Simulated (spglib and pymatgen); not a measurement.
**Nb₂CS₂ structure problem**

A powder of Nb$_{2}$CS$_{2}$ is trigonal.

Simulated powder pattern, Co Kα, λ = 1.79026 Å (kinematic, ideal powder, no thermal factors, no anomalous dispersion; the 18 strongest lines at most, above 1 %, up to 2θ = 90°):

| 2θ (°) | I/Imax (%) |
|---|---|
| 11.55 | 100 |
| 23.23 | 5.8 |
| 35.15 | 4.0 |
| 36.66 | 22 |
| 37.30 | 3.1 |
| 39.79 | 19 |
| 41.57 | 45 |
| 46.04 | 21 |
| 47.48 | 8.5 |
| 48.67 | 36 |
| 64.91 | 17 |
| 65.59 | 20 |
| 66.85 | 6.6 |
| 76.81 | 4.2 |
| 80.71 | 6.4 |
| 83.83 | 3.8 |
| 84.88 | 10 |
| 85.77 | 7.3 |

Question: Index the lines and give the lattice centring and cell parameters.

Answer: Centring R, a = b = 3.3055 Å, c = 26.6808 Å, α = β = 90.00°, γ = 120.00°. Lines: 11.55° (0003), 23.23° (0006), 35.15° (0009), 36.66° (1 0 -1 1), 37.30° (0 1 -1 2), 39.79° (1 0 -1 4), 41.57° (0 1 -1 5), 46.04° (1 0 -1 7), 47.48° (0 0 0 12), 48.67° (0 1 -1 8), 64.91° (1 0 -1 13), 65.59° (1 1 -2 0), 66.85° (1 1 -2 3), 76.81° (1 0 -1 16), 80.71° (2 0 -2 5), 83.83° (0 2 -2 7), 84.88° (1 1 -2 12), 85.77° (2 0 -2 8). The structure behind the pattern has space group R-3m, hexagonal axes (No. 166); the lines alone need not fix it.

Structure: Materials Project mp-4384, relaxed with DFT. Analysis: spglib and pymatgen, 0.01 Å.
